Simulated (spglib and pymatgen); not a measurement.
# Sm₂Be₂GeO₇ structure problem

```cif
data_Be4Ge2O14Sm4
_chemical_formula_sum 'Sm4 Be4 Ge2 O14'
_space_group_name_H-M_alt 'P-421m'
_space_group_IT_number 113
_space_group_name_Hall 'P -4 2ab'
_cell_length_a 7.56553
_cell_length_b 7.56553
_cell_length_c 4.89055
_cell_angle_alpha 90.000
_cell_angle_beta 90.000
_cell_angle_gamma 90.000
loop_
_atom_site_label
_atom_site_type_symbol
_atom_site_symmetry_multiplicity
_atom_site_Wyckoff_symbol
_atom_site_fract_x
_atom_site_fract_y
_atom_site_fract_z
_atom_site_occupancy
Sm1 Sm 4 e 0.34097 0.15903 0.50441 1
Be1 Be 4 e 0.63382 0.13382 0.04297 1
Ge1 Ge 2 a 0.00000 0.00000 0.00000 1
O1 O 8 f 0.07932 0.17293 0.79082 1
O2 O 2 c 0.50000 0.00000 0.17739 1
O3 O 4 e 0.14166 0.35834 0.28171 1
```

Task: With the formal charges Sm +3, Be +2, Ge +4, O -2, give the electrostatic site potentials and the Ewald energy per formula unit.

Result: Ewald energy -411.65 eV per Sm2Be2GeO7 (-39719 kJ/mol). Potentials: Sm (4e) -29.57 V, Be (4e) -31.75 V, Ge (2a) -43.86 V, O (8f) 25.90 V, O (2c) 23.97 V, O (4e) 22.09 V (zero of potential: the cell average). This is the point-charge term alone, without repulsion, polarisation or covalency.

Structure: Materials Project mp-14416, relaxed with DFT. By spglib and pymatgen, symprec 0.01 Å.
